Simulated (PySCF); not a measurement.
Stepwise substitution at one centre (Si OCH3-C2H5). Gas-phase values, no solvent. One relaxed conformer stands for each flexible species; it need not be the lowest. Strings in code marks are SMILES.

The numbers are results of PBE-D3(BJ)/def2-TZVP // B3LYP-D3(BJ)/def2-SVP (PySCF 2.14.0), not measurements. Excitations are Tamm–Dancoff values on a coarser integration grid. The basis has no diffuse functions, so Rydberg states are missing or too high.

| species | HOMO–LUMO gap (eV) | HOMO (eV) | S1 oscillator strength | T1 excitation (TDA) (eV) | S1 excitation (TDA) (eV) |
|---|---|---|---|---|---|
| 0 of 4 OCH3 replaced by C2H5 | 6.61 | -6.46 | 0.001 | 6.52 | 6.67 |
| 1 of 4 OCH3 replaced by C2H5 (`CC[Si](OC)(OC)OC`) | 6.52 | -6.36 | 0.002 | 6.44 | 6.56 |
| 2 of 4 OCH3 replaced by C2H5 (`CC[Si](CC)(OC)OC`) | 6.08 | -5.97 | 0.003 | 6.02 | 6.12 |
| 3 of 4 OCH3 replaced by C2H5 (`CC[Si](CC)(CC)OC`) | 6.04 | -5.91 | 0.001 | 5.99 | 6.06 |
| 4 of 4 OCH3 replaced by C2H5 | 6.48 | -6.36 | 0.006 | 6.40 | 6.52 |
